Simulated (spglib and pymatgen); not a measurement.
**Rb$_{8}$Tl$_{11}$ structure problem**

Here is the system:

```cif
data_Rb16Tl22
_chemical_formula_sum 'Rb16 Tl22'
_space_group_name_H-M_alt 'P 1'
_space_group_IT_number 1
_cell_length_a 18.93183
_cell_length_b 18.93183
_cell_length_c 18.93183
_cell_angle_alpha 32.499
_cell_angle_beta 32.499
_cell_angle_gamma 32.499
loop_
_space_group_symop_operation_xyz
  'x, y, z'
loop_
_atom_site_label
_atom_site_type_symbol
_atom_site_fract_x
_atom_site_fract_y
_atom_site_fract_z
_atom_site_occupancy
Rb1 Rb 0.32468 0.65205 0.08909 1
Rb2 Rb 0.67532 0.34795 0.91091 1
Rb3 Rb 0.08909 0.32468 0.65205 1
Rb4 Rb 0.91091 0.67532 0.34795 1
Rb5 Rb 0.65205 0.08909 0.32468 1
Rb6 Rb 0.34795 0.91091 0.67532 1
Rb7 Rb 0.41091 0.84795 0.17532 1
Rb8 Rb 0.58909 0.15205 0.82468 1
Rb9 Rb 0.84795 0.17532 0.41091 1
Rb10 Rb 0.15205 0.82468 0.58909 1
Rb11 Rb 0.17532 0.41091 0.84795 1
Rb12 Rb 0.82468 0.58909 0.15205 1
Rb13 Rb 0.07884 0.07884 0.07884 1
Rb14 Rb 0.92116 0.92116 0.92116 1
Rb15 Rb 0.42116 0.42116 0.42116 1
Rb16 Rb 0.57884 0.57884 0.57884 1
Tl1 Tl 0.72790 0.42614 0.00406 1
Tl2 Tl 0.27210 0.57386 0.99594 1
Tl3 Tl 0.00406 0.72790 0.42614 1
Tl4 Tl 0.99594 0.27210 0.57386 1
Tl5 Tl 0.42614 0.00406 0.72790 1
Tl6 Tl 0.57386 0.99594 0.27210 1
Tl7 Tl 0.49594 0.07386 0.77210 1
Tl8 Tl 0.50406 0.92614 0.22790 1
Tl9 Tl 0.07386 0.77210 0.49594 1
Tl10 Tl 0.92614 0.22790 0.50406 1
Tl11 Tl 0.77210 0.49594 0.07386 1
Tl12 Tl 0.22790 0.50406 0.92614 1
Tl13 Tl 0.03830 0.46170 0.25000 1
Tl14 Tl 0.96170 0.53830 0.75000 1
Tl15 Tl 0.25000 0.03830 0.46170 1
Tl16 Tl 0.75000 0.96170 0.53830 1
Tl17 Tl 0.46170 0.25000 0.03830 1
Tl18 Tl 0.53830 0.75000 0.96170 1
Tl19 Tl 0.19927 0.19927 0.19927 1
Tl20 Tl 0.80073 0.80073 0.80073 1
Tl21 Tl 0.30073 0.30073 0.30073 1
Tl22 Tl 0.69927 0.69927 0.69927 1
```

Q: Find the space group, the conventional cell and the occupied Wyckoff positions.

A: Trigonal, point group -3m, Pearson symbol hR38; the primitive cell holds 38 atoms. Sites, in one of the equivalent choices of origin:

Space group R-3c, hexagonal axes (No. 167); a = 10.595 Å, b = 10.595 Å, c = 53.749 Å, α = 90.00°, β = 90.00°, γ = 120.00°

| atom | site | symmetry | x | y | z |
|---|---|---|---|---|---|
| Rb | 36f | 1 | 0.4005 | 0.0366 | 0.1886 |
| Rb | 12c | 3. | 0.0000 | 0.0000 | 0.0788 |
| Tl | 36f | 1 | 0.3734 | 0.0486 | 0.0527 |
| Tl | 18e | .2 | 0.2117 | 0.2117 | 0.7500 |
| Tl | 12c | 3. | 0.0000 | 0.0000 | 0.1993 |

The structure is the DFT-relaxed one (GGA, GGA+U or r2SCAN) of Materials Project entry mp-542781. (spglib and pymatgen; tolerance 0.01 Å.)
